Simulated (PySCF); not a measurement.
Gas-phase reaction: C3H4 (allene) + 5 H = 3 CH3

Energies from PySCF (xtb for GFN2), thermal terms from the rigid-rotor harmonic-oscillator model, ideal gas at 1 bar. Table values come from the NASA 1993 polynomials. † marks an energy on the PBE0/def2-TZVP geometry and frequencies; other levels use their own. MP2 and CCSD(T) freeze the core. Open shells (unrestricted): H (multiplicity 2), CH3 (multiplicity 2); the rest are closed-shell singlets. GFN2 has no spin-polarisation term. B3LYP is the form with VWN-RPA correlation. MP2 isn't extrapolated to the basis-set limit; its ΔH°(298 K) is -743.0 kJ in def2-SVP and -775.9 kJ in def2-TZVPP. CCSD(T) isn't extrapolated to the basis-set limit; its ΔH°(298 K) is -804.4 kJ in def2-SVP and -842.8 kJ in def2-TZVPP. The harmonic model lacks anharmonicity and excited electronic states, which grow with temperature; levels with a mode under 35 cm⁻¹ are left out.

```csv
level,"ΔH°(298 K), kJ",minus table,"ΔG°(2500 K), kJ"
table,-840.2,-,-108.2
B3LYP/def2-TZVP†,-859.8,-19.6,-139.8
CCSD(T)/def2-SVP†,-804.4,35.8,-84.5
GFN2-xTB,-832.0,8.2,-107.5
HF/def2-TZVP†,-777.5,62.7,-57.5
M06-2X/def2-TZVP†,-813.8,26.4,-93.8
MP2/def2-SVP†,-743.0,97.2,-23.0
r2SCAN/def2-TZVP†,-868.1,-27.9,-148.2
LDA/def2-TZVP†,-806.1,34.1,-86.2
ωB97M-V/def2-TZVP†,-824.4,15.8,-104.4
```
